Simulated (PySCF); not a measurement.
Gas-phase reaction: Si + 2 O ⇌ SiO2

Computed with PySCF and rigid-rotor harmonic-oscillator thermochemistry at 1 bar. The comparison is the NASA 1993 polynomial table, which mixes measured and estimated data. After a fit of one offset per element over all species, the range-separated, M06-2X, PBE0/def2-QZVP and CCSD(T)/def2-TZVPP enthalpies, where run, lie to one side of the table for SiO2 (+35 kJ/mol): a fault of the table's entry, another state or a shared error of the levels is possible; this was not checked at source. † marks an energy on the PBE0/def2-TZVP geometry and frequencies; other levels use their own. MP2 freezes the core. 6-31G* has spherical d functions here. Open shells (unrestricted): Si (multiplicity 3, electronic degeneracy 9), O (multiplicity 3, electronic degeneracy 9); the rest are closed-shell singlets. Spin-orbit splitting is ignored; it lowers the true energy and changes the entropy of Si, O. B3LYP is the form with VWN-RPA correlation. MP2 isn't extrapolated to the basis-set limit; its ΔH°(298 K) is -1153.8 kJ in def2-SVP and -1279.9 kJ in def2-TZVPP. The harmonic model lacks anharmonicity and excited electronic states, which grow with temperature; levels with a mode under 35 cm⁻¹ are left out. The table's entry may be an old estimate for SiO2 (not checked at source).

ΔH° and ΔS° at 298 K: table -1254 kJ, -261 J/K; B3LYP/6-31G* -1131 kJ, -259 J/K; HF/6-31G* -561 kJ, -263 J/K; HF/def2-TZVP† -636 kJ, -261 J/K; M06-2X/def2-TZVP† -1213 kJ, -261 J/K; MP2/def2-TZVPP† -1280 kJ, -261 J/K.

Q: With the heat capacities included, give log10 K at 500, 600, 1400, 1600, 2500 K for each.

A: 
```json
[
 {"T (K)": "500", "table": "117.2", "B3LYP/6-31G*": "104.5", "HF/6-31G*": "44.8", "HF/def2-TZVP†": "52.7", "M06-2X/def2-TZVP†": "113.1", "MP2/def2-TZVPP†": "120.0"},
 {"T (K)": "600", "table": "95.3", "B3LYP/6-31G*": "84.7", "HF/6-31G*": "34.9", "HF/def2-TZVP†": "41.6", "M06-2X/def2-TZVP†": "91.9", "MP2/def2-TZVPP†": "97.7"},
 {"T (K)": "1400", "table": "32.6", "B3LYP/6-31G*": "28.2", "HF/6-31G*": "6.7", "HF/def2-TZVP†": "9.7", "M06-2X/def2-TZVP†": "31.2", "MP2/def2-TZVPP†": "33.7"},
 {"T (K)": "1600", "table": "26.8", "B3LYP/6-31G*": "22.9", "HF/6-31G*": "4.1", "HF/def2-TZVP†": "6.7", "M06-2X/def2-TZVP†": "25.5", "MP2/def2-TZVPP†": "27.7"},
 {"T (K)": "2500", "table": "11.9", "B3LYP/6-31G*": "9.5", "HF/6-31G*": "-2.6", "HF/def2-TZVP†": "-0.9", "M06-2X/def2-TZVP†": "11.2", "MP2/def2-TZVPP†": "12.6"}
]
```
Ten kJ in ΔG° is worth 1.04 decades in K at 500 K and 0.21 at 2500 K. Holding ΔH° and ΔS° at their 298 K values would give 12.6 (table), 10.1 (B3LYP/6-31G*), -2.0 (HF/6-31G*) at 2500 K.
